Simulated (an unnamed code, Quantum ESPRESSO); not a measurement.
# AgPt (P-6m2, 2 atoms in the cell) computed with different codes at matched settings

Zone-centre phonon calculation.

```
AgPt
1.0
    2.78305     0.00000     0.00000
   -1.39152     2.41019     0.00000
    0.00000     0.00000     4.79511
Ag Pt
1 1
Cartesian
  0.00000   0.00000   2.39756
  1.39153   0.80340   0.00000
```

Shared settings, as the unnamed code writes them: kpoints.mp_grid.grid = 11 11 6; scf.occupations.method = gaussian; scf.occupations.width = 0.1 eV. Potentials and cutoffs stand in the table.

```csv
code,model,highest zone-centre frequency (cm⁻¹),cutoff
Quantum ESPRESSO,"LDA (PZ), PSlibrary ultrasoft (LDA) pseudopotentials",168,50 Ry
unnamed code,"LDA (PW92), default PAW files made with PBE",162,default
```

On the unnamed code's run: spin-orbit coupling is off. Spin polarisation is off.

The spread over the programs that give each value: highest zone-centre frequency within 6.0 cm⁻¹.

The same LDA comes in different parametrisations, which differ slightly.

The starting cell comes from a database of computed structures (which also holds hypothetical and non-ambient phases and stackings), without a prior relaxation at this level.

Keys are those of the unnamed code.
